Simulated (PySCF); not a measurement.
Gas-phase reaction: InF3 + Cl2 → InCl2 + 3 F

Energies from PySCF, thermal terms from the rigid-rotor harmonic-oscillator model, ideal gas at 1 bar. † marks an energy on the PBE0/def2-TZVP geometry and frequencies; other levels use their own. Open shells (unrestricted): InCl2 (multiplicity 2), F (multiplicity 2); the rest are closed-shell singlets. Spin-orbit splitting is ignored; it lowers the true energy and changes the entropy of F. In: scalar-relativistic def2 core potential, no spin-orbit coupling. InCl2: computed as isolated molecules; such fragments, hydroxides, amides, oligomers or adducts are transient or little studied in the gas.

HF/def2-TZVP† gives ΔH°(298 K) = 376 kJ.

Question: What do BLYP/def2-TZVP†, PBE/def2-SVP, PBE0/def2-QZVP† give?

Answer: BLYP/def2-TZVP†: 852 kJ; PBE/def2-SVP: 847 kJ; PBE0/def2-QZVP†: 802 kJ. For scale, ΔH°(298 K) is 376 kJ at this level, 826 kJ at ωB97M-V/def2-TZVP†, and runs from 376 to 1068 kJ over the 18 levels computed.
